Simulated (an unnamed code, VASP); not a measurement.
## Cross-check of NaInSeO between VASP and the unnamed code

One calculation is typed for both programs; each brings its own data sets. How far apart do they land? The cell is invented: As first built, before any earlier steps moved the atoms or strained the cell (in the runner's words): O for half of the Se in the NaInSe2 structure of space group R-3m. It may not be a known or stable phase. The two relaxations start from unlike cells of this crystal (the structure described is the unnamed code's start), so only their ends are compared.

Program: the unnamed code. Level of theory: plane waves, with VASP 6.6.1 beside it; LDA. Results are calculated unless marked as measured.

### 1. The structure

It takes space group R3m (No. 160, trigonal). Conventional cell: a = 3.797 Å, b = 3.797 Å, c = 19.814 Å, α = 90.00°, β = 90.00°, γ = 120.00°. Nearest to Na lie 3 Se at 2.86 Å and 3 O at 2.86 Å. In has 3 Se at 2.64 Å and 3 O at 2.64 Å nearest. Se has 3 In at 2.64 Å and 3 Na at 2.86 Å nearest. Nearest to O lie 3 In at 2.64 Å and 3 Na at 2.86 Å. It derives from NaInSe2. As first built, before any earlier steps moved the atoms or strained the cell (in the runner's words): O for half of the Se in the NaInSe2 structure of space group R-3m. Farther neighbours and most contacts between anions are not listed.

### 2. VASP: relaxation of cell and atoms, LDA

The relaxed volume is the usual yardstick between codes: in a stiff, nearly cubic crystal its relative difference is about their pressure difference at one cell divided by the bulk modulus.

Lines of VASP's logs that name or quote its potential files are left out.

INCAR reads:

```
SYSTEM = NaInSeO
PREC = Accurate
ENCUT = 600
EDIFF = 1E-07
NELM = 120
ISMEAR = 0
SIGMA = 0.03
LREAL = .FALSE.
ALGO = Normal
GGA = CA
NBANDS = 22
LORBIT = 11
LWAVE = .FALSE.
LCHARG = .FALSE.
ISIF = 3
IBRION = 2
NSW = 80
EDIFFG = -0.005
LASPH = .TRUE.
GGA_COMPAT = .FALSE.
NELMIN = 4
```

POSCAR reads:

```
NaInSeO
1.0
    1.7838675841      1.0299160853      6.1750850104
   -1.7838675841      1.0299160853      6.1750850104
    0.0000000000     -2.0598330411      6.1750849987
Na In Se O
1 1 1 1
Direct
    0.5166448027      0.5166448027      0.5166445747
    0.9845974902      0.9845974902      0.9845974901
    0.7396705294      0.7396705294      0.7396701915
    0.2590873049      0.2590873049      0.2590871866
```

KPOINTS reads:

```
Automatic mesh
0
Gamma
6 6 6
0 0 0
```

The projector-augmented-wave data sets are Na_pv, In_d, Se and O (LDA family, release 64).

Launch:

```sh
> mpirun -np 1 vasp_std
```

Numbers of over 12 decimals in the logs are rounded to 6 here.

The log of the run:

```text
[banner, memory and clock lines left out]
running    1 mpi-ranks, on    1 nodes
 distrk:  each k-point on    1 cores,    1 groups
 distr:  one band on    1 cores,    1 groups

 POSCAR found type information on POSCAR NaInSeO
 POSCAR found :  4 types and       4 ions
 LDA part: xc-table for (Slater(with rela. corr.)+CA(PZ))
 , standard interpolation
 POSCAR, INCAR and KPOINTS ok, starting setup
 FFT: planning ... GRIDC
 FFT: planning ... GRID_SOFT
 FFT: planning ... GRID
 WAVECAR not read
 entering main loop
       N       E                     dE             d eps       ncg     rms          rms(c)
DAV:   1     0.308968999621E+03    0.30897E+03   -0.16501E+04  1408   0.198E+03
DAV:   2     0.153119556916E+02   -0.29366E+03   -0.27766E+03  1438   0.463E+02
DAV:   3    -0.196341866768E+02   -0.34946E+02   -0.33621E+02  1776   0.155E+02
DAV:   4    -0.209792860908E+02   -0.13451E+01   -0.13406E+01  1582   0.303E+01
DAV:   5    -0.210217640797E+02   -0.42478E-01   -0.42470E-01  1922   0.569E+00    0.978E+00
DAV:   6    -0.190704333528E+02    0.19513E+01   -0.75434E+00  2184   0.362E+01    0.720E+00
DAV:   7    -0.188302816258E+02    0.24015E+00   -0.79317E-01  1788   0.863E+00    0.264E+00
DAV:   8    -0.188005989631E+02    0.29683E-01   -0.36042E-01  1678   0.386E+00    0.961E-01
DAV:   9    -0.187907842754E+02    0.98147E-02   -0.14983E-02  2208   0.160E+00    0.502E-01
DAV:  10    -0.187901161095E+02    0.66817E-03   -0.53082E-03  1832   0.682E-01    0.224E-01
DAV:  11    -0.187900204444E+02    0.95665E-04   -0.77310E-04  1690   0.233E-01    0.594E-02
DAV:  12    -0.187900236170E+02   -0.31727E-05   -0.82841E-05  2034   0.888E-02    0.154E-02
DAV:  13    -0.187900240634E+02   -0.44639E-06   -0.93131E-06  2098   0.432E-02    0.105E-02
DAV:  14    -0.187900235512E+02    0.51226E-06   -0.18739E-06  2228   0.168E-02    0.374E-03
DAV:  15    -0.187900235450E+02    0.61750E-08   -0.25509E-07  1286   0.440E-03
   1 F= -.18790024E+02 E0= -.18789650E+02  d E =-.187900E+02
 curvature:   0.00 expect dE= 0.000E+00 dE for cont linesearch  0.000E+00
 trial: gam= 0.00000 g(F)=  0.217E-05 g(S)=  0.188E-06 ort = 0.000E+00 (trialstep = 0.100E+01)
 search vector abs. value=  0.236E-05
 bond charge predicted
       N       E                     dE             d eps       ncg     rms          rms(c)
DAV:   1    -0.187900257693E+02   -0.22181E-05   -0.60462E-04  1722   0.192E-01    0.109E-02
DAV:   2    -0.187900252400E+02    0.52931E-06   -0.13454E-05  1932   0.404E-02    0.346E-03
DAV:   3    -0.187900250330E+02    0.20699E-06   -0.92956E-07  1994   0.145E-02    0.199E-03
DAV:   4    -0.187900249680E+02    0.64970E-07   -0.96097E-08   854   0.464E-03
   2 F= -.18790025E+02 E0= -.18789651E+02  d E =-.142301E-05
 trial-energy change:   -0.000001  1 .order   -0.000001   -0.000002   -0.000000
 step:   1.2282(harm=  1.2282)  dis= 0.00031  next Energy=   -18.790025 (dE=-0.145E-05)
 reached required accuracy - stopping structural energy minimisation
```

Hardware: 1 MPI rank of Intel Xeon Platinum 8175M at 2.50GHz (Skylake/Cascade Lake), shared host.

Parts of OUTCAR (step 2):

```text
ion  position               nearest neighbor table
   1  0.517  0.517  0.517-   2 3.23   2 3.23   2 3.23
   2  0.985  0.985  0.985-   4 2.33   4 2.33   4 2.33   3 2.63   3 2.63   3 2.63   1 3.23   1 3.23
                             1 3.23
   3  0.740  0.740  0.740-   2 2.63   2 2.63   2 2.63
   4  0.259  0.259  0.259-   2 2.33   2 2.33   2 2.33

  LATTYP: Found a trigonal (rhomboedric) cell.
 ALAT       =     6.5095764521
 COS(alpha) =     0.8498069768

 Subroutine GETGRP returns: Found  6 space group operations
 (whereof  6 operations were pure point group operations)

The static configuration has the point symmetry C_3v.

 Found     32 irreducible k-points:

   k-points           NKPTS =     32   k-points in BZ     NKDIM =     32   number of bands    NBANDS=     22

   dimension x,y,z NGX =    54 NGY =   54 NGZ =   54
   dimension x,y,z NGXF=   108 NGYF=  108 NGZF=  108

   ENCUT  =  600.0 eV  44.10 Ry    6.64 a.u.  13.00 13.00 13.00*2*pi/ulx,y,z

   NELECT =      32.0000    total number of electrons

 k-points in reciprocal lattice and weights: Automatic mesh
   0.00000000  0.00000000  0.00000000       0.005
   0.16666667  0.00000000  0.00000000       0.028
   0.33333333  0.00000000  0.00000000       0.028
   0.50000000 -0.00000000  0.00000000       0.014
   0.16666667  0.16666667  0.00000000       0.028
   0.33333333  0.16666667  0.00000000       0.056
   0.50000000  0.16666667  0.00000000       0.056
  -0.33333333  0.16666667 -0.00000000       0.056
  -0.16666667  0.16666667  0.00000000       0.028
[...]
-0.33333333  0.50000000  0.33333333       0.028
   0.50000000  0.50000000  0.50000000       0.005

 average (electrostatic) potential at core
       1 -42.7235       2 -95.4636       3 -58.5002       4 -71.1101

 E-fermi :   5.3219

 k-point     1 :       0.0000    0.0000    0.0000
  band No.  band energies     occupation
    ...
     13       2.2278      2.00000
     14       3.0747      2.00000
     15       4.4305      2.00000
     16       5.3056      1.55756
     17       5.3056      1.55751
     18       9.3600      0.00000
     19      12.0506      0.00000
     20      12.0506      0.00000
     21      12.1903      0.00000
     22      14.6961      0.00000

 k-point     2 :       0.1667    0.0000    0.0000
  band No.  band energies     occupation
    ...
     12       1.3533      2.00000
     13       2.0536      2.00000
     14       3.1043      2.00000
     15       3.4681      2.00000
     16       4.9612      2.00000
     17       5.6760      0.00000
     18       9.9194      0.00000
     19      11.0739      0.00000
     20      12.5388      0.00000
     21      12.6639      0.00000
    ...

 k-point     3 :       0.3333    0.0000    0.0000
  band No.  band energies     occupation
    ...
     12       0.6152      2.00000
     13       1.6335      2.00000
     14       1.6930      2.00000
     15       3.0077      2.00000
     16       4.4465      2.00000
     17       6.9122      0.00000
     18       8.7729      0.00000
     19      10.5448      0.00000
     20      12.0771      0.00000
     21      12.7482      0.00000
    ...

  Total       -0.0009315     -0.0009315      0.0000548      0.0000000     -0.0000000      0.0000000
  in kB       -0.0219219     -0.0219219      0.0012887      0.0000000     -0.0000000      0.0000000
  external PRESSURE =      -0.0141850 kB  Pullay stress =       0.0000000 kB

  energy-cutoff  :      600.00
  volume of cell :       68.08
      direct lattice vectors                 reciprocal lattice vectors
     1.783915723  1.029943878  6.175261137     0.280282299  0.161821069  0.053978832
    -1.783915723  1.029943878  6.175261137    -0.280282299  0.161821069  0.053978832
    -0.000000000 -2.059888628  6.175261125     0.000000000 -0.323642139  0.053978809

 POSITION                                       TOTAL-FORCE (eV/Angst)
 -----------------------------------------------------------------------------------
     -0.00000      0.00000      9.57120        -0.000000     -0.000000      0.000458
     -0.00000     -0.00000     18.24069        -0.000000     -0.000000      0.000716
     -0.00000      0.00000     13.70296         0.000000     -0.000000      0.000552
     -0.00000      0.00000      4.79960        -0.000000      0.000000     -0.001726
 -----------------------------------------------------------------------------------
    total drift:                                0.000000     -0.000624     -0.000759

  FREE ENERGIE OF THE ION-ELECTRON SYSTEM (eV)
  ---------------------------------------------------
  free  energy   TOTEN  =       -18.7900249680 eV

  energy  without entropy=      -18.7892775418  energy(sigma->0) =      -18.78965125

 reached required accuracy - stopping structural energy minimisation

 total charge
# of ion       s       p       d       tot
------------------------------------------
    1        0.063   5.990   0.000   6.052
    2        0.737   0.639   9.981  11.357
    3        1.464   2.465   0.024   3.954
    4        1.554   3.329   0.000   4.883
--------------------------------------------------
tot          3.818  12.424  10.005  26.246

[... 3 further parts left out ...]
```

CONTCAR:

```
NaInSeO
   1.00000000000000
     1.7839157233684018    1.0299438784996897    6.1752611371577846
    -1.7839157233684018    1.0299438784996897    6.1752611371577846
    -0.0000000000000000   -2.0598886275458059    6.1752611254612759
  Na              In              Se              O
     1     1     1     1
Direct
     0.5166422953909352    0.5166422953909352    0.5166420673909377
     0.9846112422170912    0.9846112422170912    0.9846112421170894
     0.7396697310345489    0.7396697310345489    0.7396693931345441
     0.2590768585574282    0.2590768585574282    0.2590767402574273
```

[end of part 1 of 2]

[Lines on the potential files, build, host, timing and source positions are cut from VASP's logs without a mark.]

[Logs are printed without paths, hosts, clocks, repeated set-up lines and the standing remarks that a program may print on its own settings, such as how far it seeks lower states.]

[Hosts, paths, dates, database ids (printed as entryN), source tags and the programs' standing remarks are cut or masked in the printed files.]

[VASP runs that did not converge can be left out without a line of their own.]
